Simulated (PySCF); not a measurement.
Gas-phase reaction: 3 GeF2 + 2 Cl + 3 GeH2F2 = 2 GeHCl + 4 GeHF3

Method: PySCF energies plus ideal-gas RRHO corrections (1 bar). † marks an energy on the PBE0/def2-TZVP geometry and frequencies. CCSD(T) freezes the core. Open shells (unrestricted): Cl (multiplicity 2, electronic degeneracy 6); the rest are closed-shell singlets. Spin-orbit splitting is ignored; it lowers the true energy and changes the entropy of Cl. B3LYP is the form with VWN-RPA correlation. Ge: all electrons, no relativistic terms. GeH2F2, GeHCl, GeHF3: computed as isolated molecules; such fragments, hydroxides, amides, oligomers or adducts are transient or little studied in the gas. CCSD(T) isn't extrapolated to the basis-set limit; its ΔH°(298 K) is -424.1 kJ in def2-SVP and -465.1 kJ in def2-TZVPP. The harmonic model lacks anharmonicity and excited electronic states, which grow with temperature; levels with a mode under 35 cm⁻¹ are left out.

ΔH° and ΔS° at 298 K: B3LYP/def2-TZVP† -388 kJ, -274 J/K; CCSD(T)/def2-SVP† -424 kJ, -274 J/K; CCSD(T)/def2-TZVPP† -465 kJ, -274 J/K.

Task: With the heat capacities included, give log10 K (1 bar) at 500, 600, 1200, 1600, 2000 K from B3LYP/def2-TZVP†, CCSD(T)/def2-SVP†, CCSD(T)/def2-TZVPP†.

Result: 
| T (K) | B3LYP/def2-TZVP† | CCSD(T)/def2-SVP† | CCSD(T)/def2-TZVPP† |
|---|---|---|---|
| 500 | 26.2 | 30.0 | 34.3 |
| 600 | 19.5 | 22.7 | 26.2 |
| 1200 | 2.8 | 4.4 | 6.2 |
| 1600 | -1.3 | -0.1 | 1.2 |
| 2000 | -3.8 | -2.8 | -1.7 |
